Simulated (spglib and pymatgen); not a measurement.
Space group C222₁ (No. 20); a = 6.8700 Å, b = 9.7458 Å, c = 6.5790 Å, α = 90.00°, β = 90.00°, γ = 90.00°

```csv
atom,site,symmetry,x,y,z
K,4b,.2.,0.0000,0.0621,0.2500
H,8c,1,0.1341,0.3452,0.4757
H,8c,1,0.2881,0.2166,0.4451
H,8c,1,0.0875,0.5036,0.1207
H,8c,1,0.2555,0.3346,0.2654
N,4a,2..,0.6817,0.0000,0.0000
N,8c,1,0.2677,0.3202,0.4187
```

**Question.** Generate every atomic position in the conventional cell.

**Answer.** 48 atoms, in fractional coordinates:

```json
[
 {"atom": "K", "x": "0.0000", "y": "0.0621", "z": "0.2500"},
 {"atom": "K", "x": "0.0000", "y": "0.9379", "z": "0.7500"},
 {"atom": "K", "x": "0.5000", "y": "0.4379", "z": "0.7500"},
 {"atom": "K", "x": "0.5000", "y": "0.5621", "z": "0.2500"},
 {"atom": "H", "x": "0.1341", "y": "0.3452", "z": "0.4757"},
 {"atom": "H", "x": "0.1341", "y": "0.6548", "z": "0.5243"},
 {"atom": "H", "x": "0.3659", "y": "0.1548", "z": "0.9757"},
 {"atom": "H", "x": "0.3659", "y": "0.8452", "z": "0.0243"},
 {"atom": "H", "x": "0.6341", "y": "0.1548", "z": "0.5243"},
 {"atom": "H", "x": "0.6341", "y": "0.8452", "z": "0.4757"},
 {"atom": "H", "x": "0.8659", "y": "0.3452", "z": "0.0243"},
 {"atom": "H", "x": "0.8659", "y": "0.6548", "z": "0.9757"},
 {"atom": "H", "x": "0.2119", "y": "0.2834", "z": "0.9451"},
 {"atom": "H", "x": "0.2119", "y": "0.7166", "z": "0.0549"},
 {"atom": "H", "x": "0.2881", "y": "0.2166", "z": "0.4451"},
 {"atom": "H", "x": "0.2881", "y": "0.7834", "z": "0.5549"},
 {"atom": "H", "x": "0.7119", "y": "0.2166", "z": "0.0549"},
 {"atom": "H", "x": "0.7119", "y": "0.7834", "z": "0.9451"},
 {"atom": "H", "x": "0.7881", "y": "0.2834", "z": "0.5549"},
 {"atom": "H", "x": "0.7881", "y": "0.7166", "z": "0.4451"},
 {"atom": "H", "x": "0.0875", "y": "0.4964", "z": "0.8793"},
 {"atom": "H", "x": "0.0875", "y": "0.5036", "z": "0.1207"},
 {"atom": "H", "x": "0.4125", "y": "0.0036", "z": "0.3793"},
 {"atom": "H", "x": "0.4125", "y": "0.9964", "z": "0.6207"},
 {"atom": "H", "x": "0.5875", "y": "0.0036", "z": "0.1207"},
 {"atom": "H", "x": "0.5875", "y": "0.9964", "z": "0.8793"},
 {"atom": "H", "x": "0.9125", "y": "0.4964", "z": "0.6207"},
 {"atom": "H", "x": "0.9125", "y": "0.5036", "z": "0.3793"},
 {"atom": "H", "x": "0.2445", "y": "0.1654", "z": "0.7654"},
 {"atom": "H", "x": "0.2445", "y": "0.8346", "z": "0.2346"},
 {"atom": "H", "x": "0.2555", "y": "0.3346", "z": "0.2654"},
 {"atom": "H", "x": "0.2555", "y": "0.6654", "z": "0.7346"},
 {"atom": "H", "x": "0.7445", "y": "0.3346", "z": "0.2346"},
 {"atom": "H", "x": "0.7445", "y": "0.6654", "z": "0.7654"},
 {"atom": "H", "x": "0.7555", "y": "0.1654", "z": "0.7346"},
 {"atom": "H", "x": "0.7555", "y": "0.8346", "z": "0.2654"},
 {"atom": "N", "x": "0.1817", "y": "0.5000", "z": "0.0000"},
 {"atom": "N", "x": "0.3183", "y": "0.0000", "z": "0.5000"},
 {"atom": "N", "x": "0.6817", "y": "0.0000", "z": "0.0000"},
 {"atom": "N", "x": "0.8183", "y": "0.5000", "z": "0.5000"},
 {"atom": "N", "x": "0.2323", "y": "0.1798", "z": "0.9187"},
 {"atom": "N", "x": "0.2323", "y": "0.8202", "z": "0.0813"},
 {"atom": "N", "x": "0.2677", "y": "0.3202", "z": "0.4187"},
 {"atom": "N", "x": "0.2677", "y": "0.6798", "z": "0.5813"},
 {"atom": "N", "x": "0.7323", "y": "0.3202", "z": "0.0813"},
 {"atom": "N", "x": "0.7323", "y": "0.6798", "z": "0.9187"},
 {"atom": "N", "x": "0.7677", "y": "0.1798", "z": "0.5813"},
 {"atom": "N", "x": "0.7677", "y": "0.8202", "z": "0.4187"}
]
```

Coordinates from mp-974267 of the Materials Project (computed, not measured). (spglib and pymatgen; tolerance 0.01 Å.)
